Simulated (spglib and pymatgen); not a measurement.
# Te$_{4}$MoW in P3m1

Space group P3m1 (No. 156); a = 3.559 Å, b = 3.559 Å, c = 40.113 Å, α = 90.00°, β = 90.00°, γ = 120.00°

```json
[
 {"atom": "Te", "site": "1a", "symmetry": "3m.", "x": "0.0000", "y": "0.0000", "z": "0.3270"},
 {"atom": "Te", "site": "1a", "symmetry": "3m.", "x": "0.0000", "y": "0.0000", "z": "0.7028"},
 {"atom": "Te", "site": "1b", "symmetry": "3m.", "x": "0.3333", "y": "0.6667", "z": "0.0488"},
 {"atom": "Te", "site": "1b", "symmetry": "3m.", "x": "0.3333", "y": "0.6667", "z": "0.4244"},
 {"atom": "Te", "site": "1b", "symmetry": "3m.", "x": "0.3333", "y": "0.6667", "z": "0.1391"},
 {"atom": "Te", "site": "1b", "symmetry": "3m.", "x": "0.3333", "y": "0.6667", "z": "0.5150"},
 {"atom": "Te", "site": "1a", "symmetry": "3m.", "x": "0.0000", "y": "0.0000", "z": "0.2366"},
 {"atom": "Te", "site": "1a", "symmetry": "3m.", "x": "0.0000", "y": "0.0000", "z": "0.6122"},
 {"atom": "Mo", "site": "1a", "symmetry": "3m.", "x": "0.0000", "y": "0.0000", "z": "0.0939"},
 {"atom": "Mo", "site": "1b", "symmetry": "3m.", "x": "0.3333", "y": "0.6667", "z": "0.2818"},
 {"atom": "W", "site": "1a", "symmetry": "3m.", "x": "0.0000", "y": "0.0000", "z": "0.4697"},
 {"atom": "W", "site": "1b", "symmetry": "3m.", "x": "0.3333", "y": "0.6667", "z": "0.6575"}
]
```

Do the factor-group analysis of the Γ-point phonons.

Point group 3m, 12 atoms in the primitive cell, 36 modes. Γ = 12A1 + 12E. Acoustic: A1 + E. IR active: 11A1 + 11E. Raman active: 11A1 + 11E. Silent: none. (Labels as in phonopy's character tables, standard setting.)

Which tensor components does the point group allow?


```
Quantity                                                                                               Value
------------------------  ----------------------------------------------------------------------------------
Point group                                                                                               3m
Centre of inversion                                                                                       no
Chiral (Sohncke) group                                                                                    no
Spontaneous polarisation                                                               allowed, components z
Dielectric tensor                                                      2 independent; non-zero ε11, ε22, ε33
Piezoelectric tensor                          4 independent; non-zero d15, d16, d21, d22, d24, d31, d32, d33
Elastic tensor            6 independent; non-zero C11, C12, C13, C14, C22, C23, C24, C33, C44, C55, C56, C66
```

(Cartesian frame: a along x, b in the xy plane; Voigt indices.)

Coordinates from mp-1030335 of the Materials Project (computed, not measured). Worked out with spglib and pymatgen to 0.01 Å.
